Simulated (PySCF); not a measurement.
Gas-phase reaction: 4 C3H6 (cyclic) + 3 H2 = 3 C4H10 (isobutane)

Computed with PySCF (xtb for GFN2) and rigid-rotor harmonic-oscillator thermochemistry at 1 bar. The comparison is the NASA 1993 polynomial table, which mixes measured and estimated data. † marks an energy on the PBE0/def2-TZVP geometry and frequencies; other levels use their own. All species are closed-shell singlets. For this reaction the table lies outside the span of B3LYP, M06-2X, MP2, r2SCAN, ωB97M-V, ωB97X-V in their largest bases here; which side is off was not settled.

Levels: a) GFN2-xTB; b) PBE0/def2-SVP†; c) PBE/def2-TZVP†; d) BLYP/def2-TZVP†.

Problem. Order the levels by the distance of their ΔH°(298 K) from the table for this reaction, closest first.

Solution. b (-8 kJ), a (+29 kJ), c (+53 kJ), d (+78 kJ)

The table gives -618 kJ. The order holds for this reaction alone, and for the 1993 entries, some of which have been revised since.
